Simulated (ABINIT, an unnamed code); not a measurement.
An input for ABINIT 10.8.3 (KHgF3 (Cmmm)):

```
acell 3*1.0 Angstrom
rprim 
  3.100000000000 -3.140000000000 0.000000000000
  3.100000000000 3.140000000000 0.000000000000
  0.000000000000 0.000000000000 4.405000000000
ntypat 3
znucl 19 80 9
natom 5
typat 1 2 3 3 3
xred 
  0.000000000000 0.000000000000 0.500000000000
  0.500000000000 0.500000000000 0.000000000000
  0.500000000000 0.500000000000 0.500000000000
  0.500000000000 0.000000000000 0.000000000000
  0.000000000000 0.500000000000 0.000000000000
pp_dirpath "pseudos"
pseudos "K.upf, Hg.upf, F.upf"
ecut 36
ngkpt 4 4 4
nshiftk 1
shiftk 0.11 0.21 0.31
kptopt 3
chksymbreak 0
iscf -2
irdden 1
istwfk *1
nband 42
nbdbuf 4
tolwfr 1e-09
nstep 60
prtvol 0
indata_prefix "in"
outdata_prefix "out"
tmpdata_prefix "tmp"
```

```sh
OMP_NUM_THREADS=1 mpirun -n 4 abinit run.abi > log
```

**Question.** Estimate wall time and host memory on 4 MPI ranks of Arm Neoverse V2, shared host.

It took 71 s; on shared hardware allow 35 s to 2.4 min. Peak host memory was 0.54 GiB.

[Paths, hosts, dates, memory and timing lines, banners, echoed tables and standing remarks are left out of the program output.]

[Logs are printed without paths, hosts, clocks, repeated set-up lines and the standing remarks that a program may print on its own settings, such as how far it seeks lower states.]

[Runs of the session that timed out or met a known fault of the program may be left out.]

[Hosts, paths, dates, database ids (printed as entryN), source tags and the programs' standing remarks are cut or masked in the printed files.]

[G0W0 gaps are taken among the corrected bands and points alone; a level outside them can change the order at an edge.]

[Where the unnamed code stands beside ABINIT at settings called matched, ABINIT's density can come from a denser mesh and the files from another edition; pairs whose starting gaps differed by over 0.03 eV were left out, so agreement reads better than it is.]
